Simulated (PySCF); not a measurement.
Gas-phase reaction: GeH₄ + 2 GeHF₃ ⇌ 3 GeH₂F₂

Method: PySCF energies plus ideal-gas RRHO corrections (1 bar). † marks an energy on the PBE0/def2-TZVP geometry and frequencies; other levels use their own. CCSD(T) freezes the core. 6-31G* has spherical d functions here. All species are closed-shell singlets. B3LYP is the form with VWN-RPA correlation. Ge: all electrons, no relativistic terms. GeHF₃, GeH₂F₂: computed as isolated molecules; such fragments, hydroxides, amides, oligomers or adducts are transient or little studied in the gas. CCSD(T) isn't extrapolated to the basis-set limit; its ΔH°(298 K) is 23.8 kJ in def2-SVP and 23.4 kJ in def2-TZVPP. The harmonic model lacks anharmonicity and excited electronic states, which grow with temperature; levels with a mode under 35 cm⁻¹ are left out.

ΔH° and ΔS° at 298 K: B3LYP/6-31G* 24 kJ, 24 J/K; B3LYP/def2-TZVP† 11 kJ, 25 J/K; BLYP/def2-TZVP† 8 kJ, 25 J/K; CCSD(T)/def2-SVP† 24 kJ, 25 J/K.

Question: With the heat capacities included, give log10 K (1 bar) at 500, 800, 1200, 2000, 2500 K from B3LYP/6-31G*, B3LYP/def2-TZVP†, BLYP/def2-TZVP†, CCSD(T)/def2-SVP†.

Answer: 
```json
[
 {"T (K)": "500", "B3LYP/6-31G*": "-1.2", "B3LYP/def2-TZVP†": "0.2", "BLYP/def2-TZVP†": "0.4", "CCSD(T)/def2-SVP†": "-1.2"},
 {"T (K)": "800", "B3LYP/6-31G*": "-0.3", "B3LYP/def2-TZVP†": "0.5", "BLYP/def2-TZVP†": "0.7", "CCSD(T)/def2-SVP†": "-0.3"},
 {"T (K)": "1200", "B3LYP/6-31G*": "0.1", "B3LYP/def2-TZVP†": "0.8", "BLYP/def2-TZVP†": "0.9", "CCSD(T)/def2-SVP†": "0.2"},
 {"T (K)": "2000", "B3LYP/6-31G*": "0.5", "B3LYP/def2-TZVP†": "0.9", "BLYP/def2-TZVP†": "1.0", "CCSD(T)/def2-SVP†": "0.6"},
 {"T (K)": "2500", "B3LYP/6-31G*": "0.6", "B3LYP/def2-TZVP†": "1.0", "BLYP/def2-TZVP†": "1.0", "CCSD(T)/def2-SVP†": "0.7"}
]
```
